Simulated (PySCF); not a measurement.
Gas-phase reaction: 2 H₃SiPH₂ + 3 HPO₂ + H ⇌ 2 SiO(OH)₂ + 5 PH₂

Computed with PySCF (xtb for GFN2) and rigid-rotor harmonic-oscillator thermochemistry at 1 bar. † marks an energy on the PBE0/def2-TZVP geometry and frequencies; other levels use their own. MP2 and CCSD(T) freeze the core. 6-31G* has spherical d functions here. Open shells (unrestricted): H (multiplicity 2), PH₂ (multiplicity 2); the rest are closed-shell singlets. GFN2 has no spin-polarisation term. B3LYP is the form with VWN-RPA correlation. HPO₂, SiO(OH)₂, PH₂: computed as isolated molecules; such fragments, hydroxides, amides, oligomers or adducts are transient or little studied in the gas. MP2 isn't extrapolated to the basis-set limit. CCSD(T) isn't extrapolated to the basis-set limit.

```
level               ΔH°(298 K), kJ
------------------  --------------
B3LYP/6-31G*                   107
BLYP/def2-TZVP†                142
CCSD(T)/def2-SVP†               51
GFN2-xTB                         …
M06-2X/def2-TZVP†                …
MP2/def2-TZVPP†                151
PBE/def2-SVP                     …
PBE0/def2-TZVP                 142
ωB97M-V/def2-TZVP†               …
ωB97X-V/def2-TZVP†             181
```

Question: What belongs in the gaps?

Answer: 
- GFN2-xTB, ΔH°(298 K), kJ: 151
- M06-2X/def2-TZVP†, ΔH°(298 K), kJ: 117
- PBE/def2-SVP, ΔH°(298 K), kJ: 166
- ωB97M-V/def2-TZVP†, ΔH°(298 K), kJ: 192
